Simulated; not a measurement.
Someone proposes this structure and relaxes it. AlH3(NMe2Et), multiplicity 3.

```xyz
20

Al     1.5507    -0.2354     1.1747
H      1.4242    -1.7726     1.3250
H      2.8368     0.3384     0.4394
H      1.0158     0.7635     2.3245
C     -1.7338    -0.3279     1.1379
C     -1.0478    -0.6834    -0.1705
N      0.2136     0.0358    -0.3811
C      0.8569    -0.4724    -1.5674
C      0.0690     1.4908    -0.4789
H     -0.9752    -0.3796     1.9434
H     -2.2081     0.6822     1.1404
H     -2.5068    -1.0391     1.3801
H     -0.8150    -1.7054    -0.1855
H     -1.7400    -0.4298    -1.0428
H      1.0666    -1.5146    -1.4114
H      1.8167     0.0524    -1.6941
H      0.2016    -0.3776    -2.4234
H     -0.5925     1.7416    -1.3183
H     -0.4120     1.8583     0.4175
H      0.9794     1.9748    -0.6095
```
Charge 0, spin multiplicity 3.

Q: What does the optimisation end at, by PBE0/def2-SVP, unrestricted?

A: After 42 energy evaluations the energy has fallen by 348.1 kJ/mol and it ends as a complex of C4H12AlN + H2 (closest contact H3···H16 2.7 Å). Against the intended bonding: No longer counted as bonds: Al1–H3 (1.59 → 3.69 Å), Al1–H4 (1.61 → 4.41 Å). Newly counted as bonds: H3–H4 (2.66 → 0.76 Å). The end point (C1): minimum of the loosely bound pieces.

Final geometry:
```xyz
20

Al     1.1214    -0.8891     1.5835
H      1.5057    -2.3696     1.0900
H      3.5551     1.6272     0.4120
H      3.8210     2.2210     0.0103
C     -2.2631    -0.6012     0.8134
C     -1.2309    -0.8037    -0.2747
N      0.0632    -0.1009    -0.0659
C      0.9093    -0.3324    -1.2483
C     -0.1270     1.3438     0.1249
H     -1.8417    -0.8552     1.8009
H     -2.6510     0.4274     0.8462
H     -3.1161    -1.2694     0.6249
H     -0.9860    -1.8737    -0.3627
H     -1.6386    -0.4806    -1.2526
H      1.0840    -1.4100    -1.3689
H      1.8807     0.1604    -1.1075
H      0.4187     0.0610    -2.1581
H     -0.6928     1.7789    -0.7186
H     -0.6676     1.5363     1.0609
H      0.8560     1.8299     0.1900
```

At this level the state lies 304.7 kJ/mol above the end found at multiplicity 1. At the end point <S²> = 2.00. Which piece holds the spin is not read from the run. Distances between the pieces and their soft modes are only loosely converged. Bonds are judged by distance (1.2 times the sum of covalent radii, 1.32 for bridging hydrogen, 1.5 where pieces are held stiffly; atoms across a flat four-ring of two O, N, S or halogen bridges, and doubly bridged s-block atoms, are not joined).
